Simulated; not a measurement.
# Parameter sweep on BiB (P1, 2 atoms in the cell)

```xyz
2
Lattice="0.0000 2.5928 2.5928 2.5928 0.0000 2.5928 2.5928 2.5928 0.0000" Properties=species:S:1:pos:R:3 pbc="T T T"
Bi    -0.0156     0.0112     0.0098
B      2.6084     2.5816     2.5830
```

Base run A: PBE, self-consistent single point.

Its settings: kpoints.mp_grid.grid = 7 7 7; hamiltonian.xc = pbe; hamiltonian.pseudopotentials = {kind: paw} (the program's default PAW files); scf.occupations.method = methfessel_paxton; scf.occupations.width = 0.01 Ry.

The starting cell was generated: these elements placed on a structure prototype, without a prior relaxation; it need not be a known phase or ordering of this composition. Its atoms were displaced at random. In the base run, with a pressure of about 5 GPa the cell is away from its equilibrium volume at this level. The program's pressure includes its estimate of the finite-basis (Pulay) stress.

ΔF is the free energy per atom less that of run A. 

Run A gave: pressure (GPa) 4.64; largest force (eV/Å) 0.078; TS (meV/atom) 1.5; k-points 172.

Runs:
- B: kpoints.mp_grid.grid, scf.occupations.width = 5 5 5, 0.0022 Ry
- C: kpoints.mp_grid.grid, scf.occupations.width = 5 5 5, 0.0073 Ry
- D: kpoints.mp_grid.grid, scf.occupations.width = 5 5 5, 0.022 Ry
- E: kpoints.mp_grid.grid, scf.occupations.width = 6 6 6, 0.0022 Ry
- F: kpoints.mp_grid.grid, scf.occupations.width = 6 6 6, 0.0073 Ry
- G: kpoints.mp_grid.grid, scf.occupations.width = 6 6 6, 0.022 Ry
- H: kpoints.mp_grid.grid, scf.occupations.width = 7 7 7, 0.0022 Ry
- I: kpoints.mp_grid.grid, scf.occupations.width = 7 7 7, 0.0073 Ry
- J: kpoints.mp_grid.grid, scf.occupations.width = 7 7 7, 0.022 Ry
- K: kpoints.mp_grid.grid, scf.occupations.width = 9 9 9, 0.0022 Ry
- L: kpoints.mp_grid.grid, scf.occupations.width = 9 9 9, 0.0073 Ry
- M: kpoints.mp_grid.grid, scf.occupations.width = 9 9 9, 0.022 Ry

Task: What does run K change against A?

Result: The free energy goes down by 5.7 meV/atom, the pressure moves little (4.64 to 4.74 GPa) and the largest force goes from 0.078 to 0.113 eV/Å.

Task: What does run F change against A?

Result: The free energy rises by 15.6 meV/atom, the pressure goes from 4.64 to 5.38 GPa and the largest force goes from 0.078 to 0.168 eV/Å.

```csv
run,ΔF (meV/atom),pressure (GPa),largest force (eV/Å),TS (meV/atom),k-points
A,0.00,4.64,0.078,1.5,172
B,-21.6,4.97,0.175,0.2,63
C,-22.0,4.97,0.177,0.5,63
D,-23.3,5.03,0.179,-1.1,63
E,16.2,5.34,0.163,0.3,112
F,15.6,5.38,0.168,0.3,112
G,16.8,5.15,0.161,-3.4,112
H,1.17,4.62,0.077,0.4,172
I,0.36,4.61,0.078,0.9,172
J,-1.19,4.82,0.079,1.5,172
K,-5.7,4.74,0.113,0.0,365
L,-6.0,4.63,0.110,0.3,365
M,-6.2,4.61,0.104,-0.7,365
```

Keys are those of the program.
